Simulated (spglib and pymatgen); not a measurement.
Total pair distribution g(r) of the ideal crystal, all pairs weighted alike, broadened by a Gaussian of σ = 0.08 Å:

```
r (Å) | g(r)
      2.6 |  0.00
      2.7 | # 0.11
      2.8 | ######### 1.28
      2.9 | ############################ 3.81
      3.0 | ############################## 4.08
      3.1 | ####################### 3.12
      3.2 | ########## 1.34
      3.3 | ####### 0.90
      3.4 | ####### 1.02
      3.5 | ###### 0.85
      3.6 | ########### 1.47
      3.7 | ######### 1.26
      3.8 | ######### 1.26
      3.9 | ########## 1.36
      4.0 | ###### 0.76
      4.1 | ## 0.30
      4.2 | ###### 0.85
      4.3 | ########## 1.39
      4.4 | ###### 0.79
      4.5 | ## 0.28
      4.6 | #### 0.53
      4.7 | ####### 1.02
      4.8 | ###### 0.85
      4.9 | ## 0.31
      5.0 | ## 0.26
      5.1 | ## 0.26
      5.2 | ## 0.25
      5.3 | ##### 0.67
      5.4 | ############# 1.81
      5.5 | ################## 2.45
      5.6 | ########## 1.39
      5.7 | ##### 0.74
      5.8 | ########## 1.38
      5.9 | ############### 1.97
      6.0 | ############ 1.61
```

### Question
To which candidate does the pair distribution belong?
A) Y2OsC2, Pnma (No. 62), a = 6.4442 Å, b = 5.1323 Å, c = 9.8017 Å, α = β = γ = 90.00°
B) Y4OsBr4, C2/c (No. 15), a = 12.6257 Å, b = 12.4765 Å, c = 6.6005 Å, α = γ = 90.00°, β = 90.88°
C) Y6PdBr10, P-1 (No. 2), a = 7.2910 Å, b = 9.1343 Å, c = 9.1613 Å, α = 108.14°, β = 96.95°, γ = 105.48°
D) Y6CoBr10, P-1 (No. 2), a = 7.2791 Å, b = 8.9573 Å, c = 9.1244 Å, α = 108.24°, β = 97.12°, γ = 105.36°

### Answer
B, Y4OsBr4, C2/c (No. 15), a = 12.6257 Å, b = 12.4765 Å, c = 6.6005 Å, α = γ = 90.00°, β = 90.88°

Other candidates: Y6CoBr10, DFT-relaxed, Materials Project mp-1205373; Y6PdBr10, DFT-relaxed, Materials Project mp-1105593; Y2OsC2, DFT-relaxed, Materials Project mp-1207742.

The structure is the DFT-relaxed one (GGA, GGA+U or r2SCAN) of Materials Project entry mp-28744. Worked out with spglib and pymatgen to 0.01 Å.
